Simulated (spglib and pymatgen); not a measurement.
InP3: a form to analyse

Space group R-3m, hexagonal axes (No. 166); a = b = 7.481 Å, c = 10.113 Å, α = β = 90.00°, γ = 120.00°

| atom | site | symmetry | x | y | z |
|---|---|---|---|---|---|
| In | 6c | 3m | 0.0000 | 0.0000 | 0.2706 |
| P | 18h | .m | 0.1487 | 0.2973 | 0.0524 |

Q: List the spots of the zero-order Laue zone for the beam along [001].

A: one of each Friedel pair, out to 0.71 1/Å (kinematic intensities, thin crystal, no double diffraction; above 0.5 % of the strongest):

```csv
hkl,g (1/Å),d (Å),I (%)
2 -1 0,0.267,3.740,16
110,0.267,3.740,16
1 -2 0,0.267,3.740,16
300,0.463,2.159,6.2
3 -3 0,0.463,2.159,6.2
030,0.463,2.159,6.2
4 -2 0,0.535,1.870,100
220,0.535,1.870,100
2 -4 0,0.535,1.870,100
5 -1 0,0.707,1.414,6.6
5 -4 0,0.707,1.414,6.6
410,0.707,1.414,6.6
4 -5 0,0.707,1.414,6.6
140,0.707,1.414,6.6
1 -5 0,0.707,1.414,6.6
```

Structure: Materials Project mp-20050, relaxed with DFT. Analysis: spglib and pymatgen, 0.01 Å.
